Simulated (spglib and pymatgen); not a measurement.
## La(AsRu)2 in I4/mmm

Space group I4/mmm (No. 139); a = 4.181 Å, b = 4.181 Å, c = 10.928 Å, α = 90.00°, β = 90.00°, γ = 90.00°

```tsv
atom	site	symmetry	x	y	z
La	2a	4/mmm	0.0000	0.0000	0.0000
As	4e	4mm	0.0000	0.0000	0.3623
Ru	4d	-4m2	0.0000	0.5000	0.2500
```

Problem. Decompose the zone-centre vibrations into irreducible representations and say which are IR or Raman active.

Solution. Point group 4/mmm, 5 atoms in the primitive cell, 15 modes. Γ = A1g + B1g + 2Eg + 3A2u + 3Eu. Acoustic: A2u + Eu. IR active: 2A2u + 2Eu. Raman active: A1g + B1g + 2Eg. Silent: none. (Labels as in phonopy's character tables, standard setting.)

The structure is the DFT-relaxed one (GGA, GGA+U or r2SCAN) of Materials Project entry mp-569188. Analysis: spglib and pymatgen, 0.01 Å.
